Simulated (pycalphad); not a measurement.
**Phase fractions of Cu-2.4Mg-5.6Cr-76.3Al (at.%)**

CALPHAD calculation (pycalphad, COST 507 light-alloy database (1999)), 1 atm. The database dates from 1999; later assessments differ in places, in temperatures and in the compounds included. The system is extrapolated from its subsystems; higher-order compounds may be missing. Amounts are mole fractions of atoms. Diffusion is slow at the low end, where real alloys seldom reach equilibrium.

```tsv
T (K)	liquid	AL9CR4_L	AL4CR	AL11CR2	ALCU_THETA	AL13CR2	SPHASE	fcc
1250	1.000	-	-	-	-	-	-	-
1200	0.845	-	0.155	-	-	-	-	-
1150	0.771	-	0.229	-	-	-	-	-
1100	0.743	-	0.257	-	-	-	-	-
1050	0.730	-	0.270	-	-	-	-	-
1000	0.724	-	0.276	-	-	-	-	-
950	0.720	-	0.272	0.008	-	-	-	-
900	0.647	-	0.035	0.318	-	-	-	-
850	0.636	-	-	0.364	-	-	-	-
800	0.280	-	-	0.148	0.323	0.249	-	-
750	-	-	-	-	0.413	0.420	0.088	0.080
700	-	-	-	-	0.409	0.420	0.090	0.081
650	-	-	-	-	0.406	0.420	0.092	0.082
600	-	-	-	-	0.404	0.420	0.093	0.083
550	-	-	-	-	0.402	0.420	0.094	0.084
500	-	-	-	-	0.400	0.420	0.095	0.085
450	-	-	-	-	0.400	0.420	0.096	0.085
400	-	-	-	-	0.399	0.420	0.096	0.085
350	-	-	-	-	0.399	0.420	0.096	0.085
```

Database names, with the compositions (at.%) that they take in these runs: AL9CR4_L: Al 69 Cr 31; AL4CR: Al 80 Cr 20; AL11CR2: Al 85 Cr 15; ALCU_THETA: Al 67 Cu 32; AL13CR2: Al 87 Cr 13; SPHASE: Al 50 Cu 25 Mg 25.
